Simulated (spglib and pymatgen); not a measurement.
```yaml
crystal:
  lattice:
    - [8.16372, 0.00000, 0.00000]
    - [-4.08186, 7.06999, 0.00000]
    - [0.00000, 0.00000, 7.73861]
  atoms:
    - { symbol: Tm, position: [0.02502, 0.51251, 0.75000] }
    - { symbol: Tm, position: [0.97498, 0.48749, 0.25000] }
    - { symbol: Tm, position: [0.51251, 0.02502, 0.25000] }
    - { symbol: Tm, position: [0.48749, 0.97498, 0.75000] }
    - { symbol: Tm, position: [0.48749, 0.51251, 0.75000] }
    - { symbol: Tm, position: [0.51251, 0.48749, 0.25000] }
    - { symbol: Tm, position: [0.00000, 0.00000, 0.75000] }
    - { symbol: Tm, position: [0.00000, 0.00000, 0.25000] }
    - { symbol: Si, position: [0.33151, 0.16576, 0.50204] }
    - { symbol: Si, position: [0.66849, 0.83424, 0.49796] }
    - { symbol: Si, position: [0.16576, 0.33151, 0.00204] }
    - { symbol: Si, position: [0.83424, 0.66849, 0.99796] }
    - { symbol: Si, position: [0.83424, 0.16576, 0.50204] }
    - { symbol: Si, position: [0.16576, 0.83424, 0.49796] }
    - { symbol: Si, position: [0.66849, 0.83424, 0.00204] }
    - { symbol: Si, position: [0.33151, 0.16576, 0.99796] }
    - { symbol: Si, position: [0.83424, 0.66849, 0.50204] }
    - { symbol: Si, position: [0.16576, 0.33151, 0.49796] }
    - { symbol: Si, position: [0.16576, 0.83424, 0.00204] }
    - { symbol: Si, position: [0.83424, 0.16576, 0.99796] }
    - { symbol: Pd, position: [0.66667, 0.33333, 0.54556] }
    - { symbol: Pd, position: [0.33333, 0.66667, 0.45444] }
    - { symbol: Pd, position: [0.33333, 0.66667, 0.04556] }
    - { symbol: Pd, position: [0.66667, 0.33333, 0.95444] }
```

Compute the reciprocal basis b1, b2, b3 (a_i·b_j = 2π δ_ij).

rows in 1/Å:
```
0.7696  0.4444  0.0000
0.0000  0.8887  0.0000
0.0000  0.0000  0.8119
```

Zone volume 0.5554 Å⁻³.

How many irreducible k-points remain of a Γ-centred 6×6×6 mesh, with time reversal?

28 of 216.

Structure: Materials Project mp-1208008, relaxed with DFT. Worked out with spglib and pymatgen to 0.01 Å.
